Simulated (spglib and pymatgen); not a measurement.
# Rb₃Nb₂Br₉ structure problem

A powder of Rb3Nb2Br9 is hexagonal.

Simulated powder pattern, Cu Kα, λ = 1.54184 Å (kinematic, ideal powder, no thermal factors, no anomalous dispersion; the 18 strongest lines at most, above 1 %, up to 2θ = 90°):

```
2θ (°)  I/Imax (%)
------  ----------
9.82            13
13.26           14
14.15           45
23.08           13
28.14           19
28.52           65
29.75           30
30.64          100
33.41           67
35.94           13
36.70           21
44.45           23
47.16           59
48.78           20
56.76           27
57.29           16
77.27           13
81.22           14
```

Index the lines and give the lattice centring and cell parameters.

Centring P, a = b = 7.7088 Å, c = 18.0159 Å, α = β = 90.00°, γ = 120.00°. Lines: 9.82° (0002), 13.26° (1 0 -1 0), 14.15° (1 0 -1 1), 23.08° (1 1 -2 0), 28.14° (1 0 -1 5), 28.52° (2 0 -2 2), 29.75° (0006), 30.64° (2 0 -2 3), 33.41° (2 0 -2 4), 35.94° (2 1 -3 1), 36.70° (2 0 -2 5), 44.45° (2 0 -2 7), 47.16° (2 2 -4 0), 48.78° (2 0 -2 8), 56.76° (2 2 -4 6), 57.29° (4 0 -4 3), 77.27° (4 2 -6 3), 81.22° (2 2 -4 12). The structure behind the pattern has space group P6₃/mmc (No. 194); the lines alone need not fix it.

The structure is the DFT-relaxed one (GGA, GGA+U or r2SCAN) of Materials Project entry mp-29413. (spglib and pymatgen; tolerance 0.01 Å.)
